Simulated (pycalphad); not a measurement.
## Effect of Sn content in Al-Zn-Sn

All values are pycalphad results on the COST 507 light-alloy database (1999) (1 atm), not direct measurements. The database dates from 1999; later assessments differ in places, in temperatures and in the compounds included. Phase fractions are per mole of atoms.

| alloy | liquidus (K) | first solid | solidus (K) | phases at 600 K |
|---|---|---|---|---|
| Al-1.99Zn-4.82Sn (at.%) | 900 | FCC_A1 | 488 | FCC_A1 0.95, LIQUID 0.05 |
| Al-1.99Zn-7.23Sn (at.%) | … | FCC_A1 | 488 | … |
| Al-1.99Zn-9.64Sn (at.%) | 883 | FCC_A1 | 488 | FCC_A1 0.89, LIQUID 0.11 |
| Al-1.99Zn-19.28Sn (at.%) | 865 | FCC_A1 | 487 | FCC_A1 0.79, LIQUID 0.21 |

**Question.** What belongs in the gaps?

**Answer.** 
- Al-1.99Zn-7.23Sn (at.%), liquidus (K): 891
- Al-1.99Zn-7.23Sn (at.%), phases at 600 K: FCC_A1 0.92, LIQUID 0.08

FCC_A1 is fcc.
